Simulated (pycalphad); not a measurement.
Source of the numbers: pycalphad with the COST 507 light-alloy database (1999); pressure 1 atm. The database dates from 1999; later assessments differ in places, in temperatures and in the compounds included. Amounts are mole fractions of atoms.

Task: Give the equilibrium state of Al-1.99Sn (at.%) at 347 °C.

Result: fcc, fraction 0.979, with 0.03 Sn at.%; liquid, fraction 0.021, with 92.8 Sn at.%.

Task: Give the equilibrium state of Al-1.99Sn (at.%) at 227 °C.

Result: fcc, fraction 0.980, with <0.01 Sn at.%; bct (Sn), fraction 0.020, with 99.02 Sn at.%.
